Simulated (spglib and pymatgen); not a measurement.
```cif
data_Ga8Na8Se12
_chemical_formula_sum 'Na8 Ga8 Se12'
_space_group_name_H-M_alt 'C2/m'
_space_group_IT_number 12
_space_group_name_Hall '-C 2y'
_cell_length_a 6.86035
_cell_length_b 11.88734
_cell_length_c 8.58265
_cell_angle_alpha 90.000
_cell_angle_beta 105.467
_cell_angle_gamma 90.000
loop_
_atom_site_label
_atom_site_type_symbol
_atom_site_symmetry_multiplicity
_atom_site_Wyckoff_symbol
_atom_site_fract_x
_atom_site_fract_y
_atom_site_fract_z
_atom_site_occupancy
Na1 Na 4 g 0.00000 0.33567 0.00000 1
Na2 Na 2 a 0.00000 0.00000 0.00000 1
Na3 Na 2 d 0.00000 0.50000 0.50000 1
Ga1 Ga 8 j 0.04800 0.16678 0.64554 1
Se1 Se 8 j 0.24295 0.16983 0.23710 1
Se2 Se 4 i 0.25271 0.50000 0.23678 1
```

### Question
Decompose the zone-centre vibrations into irreducible representations and say which are IR or Raman active.

### Answer
Point group 2/m, 14 atoms in the primitive cell, 42 modes. Γ = 9Ag + 9Bg + 10Au + 14Bu. Acoustic: Au + 2Bu. IR active: 9Au + 12Bu. Raman active: 9Ag + 9Bg. Silent: none. (Labels as in phonopy's character tables, standard setting.)

The structure is the DFT-relaxed one (GGA, GGA+U or r2SCAN) of Materials Project entry mp-1173753. Analysis: spglib and pymatgen, 0.01 Å.
